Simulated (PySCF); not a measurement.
Gas-phase reaction: 3 H2BNH2 + 3 NH = borazine + 3 NH3

Method: PySCF energies (xtb for GFN2) plus ideal-gas RRHO corrections (1 bar). † marks an energy on the PBE0/def2-TZVP geometry and frequencies; other levels use their own. 6-31G* has spherical d functions here. Open shells (unrestricted): NH (multiplicity 3); the rest are closed-shell singlets. GFN2 has no spin-polarisation term. B3LYP is the form with VWN-RPA correlation. H2BNH2: computed as isolated molecules; such fragments, hydroxides, amides, oligomers or adducts are transient or little studied in the gas. The harmonic model lacks anharmonicity and excited electronic states, which grow with temperature; levels with a mode under 35 cm⁻¹ are left out.

```
level               ΔE electronic, kJ  ΔH°(298 K), kJ  ΔS°(298 K), J/K  ΔG°(1000 K), kJ
------------------  -----------------  --------------  ---------------  ---------------
B3LYP/6-31G*                    -1419           -1350             -365             -975
GFN2-xTB                        -1979           -1916             -361            -1545
HF/def2-TZVP†                    -975            -908             -363             -535
PBE0/def2-SVP†                  -1506           -1439             -363            -1066
ωB97X-V/def2-TZVP†              -1502           -1436             -363            -1063
```
ΔH° is lowest at GFN2-xTB and highest at HF/def2-TZVP†. No reference value is set beside these.
